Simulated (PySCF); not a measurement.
Gas-phase reaction: Ga2O + F2 + HF → GaOH + GaF3

Method: PySCF energies (xtb for GFN2) plus ideal-gas RRHO corrections (1 bar). † marks an energy on the PBE0/def2-TZVP geometry and frequencies; other levels use their own. All species are closed-shell singlets. B3LYP is the form with VWN-RPA correlation. Ga: all electrons, no relativistic terms. GaOH: computed as isolated molecules; such fragments, hydroxides, amides, oligomers or adducts are transient or little studied in the gas. The harmonic model lacks anharmonicity and excited electronic states, which grow with temperature; levels with a mode under 35 cm⁻¹ are left out. Soft modes under 120 cm⁻¹ make the harmonic entropy rough for Ga2O. Warning, point group unlike the PBE0 one: GaOH (GFN2-xTB).

```json
[
 {"level": "B3LYP/def2-TZVP†", "ΔE electronic, kJ": "-651", "ΔH°(298 K), kJ": "-649", "ΔS°(298 K), J/K": "-123", "ΔG°(600 K), kJ": "-575"},
 {"level": "GFN2-xTB", "ΔE electronic, kJ": "-667", "ΔH°(298 K), kJ": "-662", "ΔS°(298 K), J/K": "-115", "ΔG°(600 K), kJ": "-593"},
 {"level": "HF/def2-TZVP†", "ΔE electronic, kJ": "-740", "ΔH°(298 K), kJ": "-738", "ΔS°(298 K), J/K": "-123", "ΔG°(600 K), kJ": "-664"},
 {"level": "M06-2X/def2-TZVP†", "ΔE electronic, kJ": "-712", "ΔH°(298 K), kJ": "-710", "ΔS°(298 K), J/K": "-123", "ΔG°(600 K), kJ": "-637"},
 {"level": "PBE0/def2-QZVP†", "ΔE electronic, kJ": "-678", "ΔH°(298 K), kJ": "-676", "ΔS°(298 K), J/K": "-123", "ΔG°(600 K), kJ": "-603"},
 {"level": "r2SCAN/def2-TZVP†", "ΔE electronic, kJ": "-686", "ΔH°(298 K), kJ": "-685", "ΔS°(298 K), J/K": "-123", "ΔG°(600 K), kJ": "-611"},
 {"level": "ωB97X-V/def2-TZVP†", "ΔE electronic, kJ": "-688", "ΔH°(298 K), kJ": "-686", "ΔS°(298 K), J/K": "-123", "ΔG°(600 K), kJ": "-612"}
]
```
ΔH° is lowest at HF/def2-TZVP† and highest at B3LYP/def2-TZVP†. No reference value is set beside these.
